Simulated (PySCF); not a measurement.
Gas-phase reaction: 3 InI + 6 F = 2 InF3 + InI3

Energies from PySCF, thermal terms from the rigid-rotor harmonic-oscillator model, ideal gas at 1 bar. † marks an energy on the PBE0/def2-TZVP geometry and frequencies; other levels use their own. CCSD(T) freezes the core. Open shells (unrestricted): F (multiplicity 2); the rest are closed-shell singlets. Spin-orbit splitting is ignored; it lowers the true energy and changes the entropy of F. I, In: scalar-relativistic def2 core potential, no spin-orbit coupling. CCSD(T) isn't extrapolated to the basis-set limit.

PBE0/def2-QZVP† gives ΔH°(298 K) = -2046 kJ.

Problem. What do HF/def2-TZVP†, CCSD(T)/def2-SVP†, PBE0/def2-TZVP give?

Solution. HF/def2-TZVP†: -1291 kJ; CCSD(T)/def2-SVP†: -1930 kJ; PBE0/def2-TZVP: -2022 kJ. For scale, ΔH°(298 K) is -2046 kJ at this level, -2108 kJ at ωB97M-V/def2-TZVP†, and runs from -2577 to -1291 kJ over the 18 levels computed.
